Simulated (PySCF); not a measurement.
Gas-phase reaction: c-Si3H6 + C3H4 (propyne) + H2 → 3 H2CSiH2

Energies from PySCF (xtb for GFN2), thermal terms from the rigid-rotor harmonic-oscillator model, ideal gas at 1 bar. † marks an energy on the PBE0/def2-TZVP geometry and frequencies; other levels use their own. MP2 and CCSD(T) freeze the core. 6-31G* has spherical d functions here. All species are closed-shell singlets. B3LYP is the form with VWN-RPA correlation. c-Si3H6, H2CSiH2: computed as isolated molecules; such fragments, hydroxides, amides, oligomers or adducts are transient or little studied in the gas. MP2 isn't extrapolated to the basis-set limit. CCSD(T) isn't extrapolated to the basis-set limit.

| level | ΔH°(298 K), kJ |
|---|---|
| B3LYP/6-31G* | 134 |
| CCSD(T)/def2-TZVPP† | (withheld) |
| GFN2-xTB | (withheld) |
| HF/6-31G* | (withheld) |
| MP2/def2-SVP† | 145 |
| PBE0/def2-QZVP† | (withheld) |
| PBE0/def2-TZVP | 155 |
| r2SCAN/def2-TZVP† | 143 |
| LDA/def2-TZVP† | 147 |

Q: Fill in the missing entries.

A: 
- CCSD(T)/def2-TZVPP†, ΔH°(298 K), kJ: 124
- GFN2-xTB, ΔH°(298 K), kJ: 14
- HF/6-31G*, ΔH°(298 K), kJ: 170
- PBE0/def2-QZVP†, ΔH°(298 K), kJ: 151
